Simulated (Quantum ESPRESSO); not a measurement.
Rb3YF6, space group Fm-3m (No. 225):

```xyz
10
Lattice="0.0000 4.7718 4.7718 4.7718 0.0000 4.7718 4.7718 4.7718 0.0000" Properties=species:S:1:pos:R:3 pbc="T T T"
Rb     7.1577     7.1577     7.1577
Rb     2.3859     2.3859     2.3859
Rb     4.7718     4.7718     4.7718
Y      0.0000     0.0000     0.0000
F      2.1569     4.7718     4.7718
F      7.3866     4.7718     4.7718
F      4.7718     2.1569     4.7718
F      4.7718     7.3866     4.7718
F      4.7718     4.7718     2.1569
F      4.7718     4.7718     7.3866
```
The geometry is a computed Materials Project entry, not a measured one. It is Rb3YF6 in Fm-3m; whether this form has been observed was not checked. Stability against distortions was not tested. The run has no spin polarisation.

| site | Wyckoff letter | site symmetry |
|---|---|---|
| Rb1 | c | -43m |
| Rb2 | b | m-3m |
| Y | a | m-3m |
| F | e | 4mm |

Cores are frozen. Against all-electron runs on small test molecules, this scheme's |Vzz| missed by −6 to +4 % (−29 % in KF) on F.

Question: Where does symmetry force the field gradient to vanish or to be axial, and what does PBE PAW (JTH datasets; density from pw.x of a modified build of Quantum ESPRESSO, gradients reconstructed from it by a script) give?

Answer: 
```json
[
 {"site": "Rb1", "by symmetry": "vanishes (cubic site)", "Vzz (a.u.)": "0", "η_Q": "–"},
 {"site": "Rb2", "by symmetry": "vanishes (cubic site)", "Vzz (a.u.)": "0", "η_Q": "–"},
 {"site": "Y", "by symmetry": "vanishes (cubic site)", "Vzz (a.u.)": "0", "η_Q": "–"},
 {"site": "F", "by symmetry": "axial, η = 0 (an axis of order 3 or more)", "Vzz (a.u.)": "-0.072", "η_Q": "0.00"}
]
```
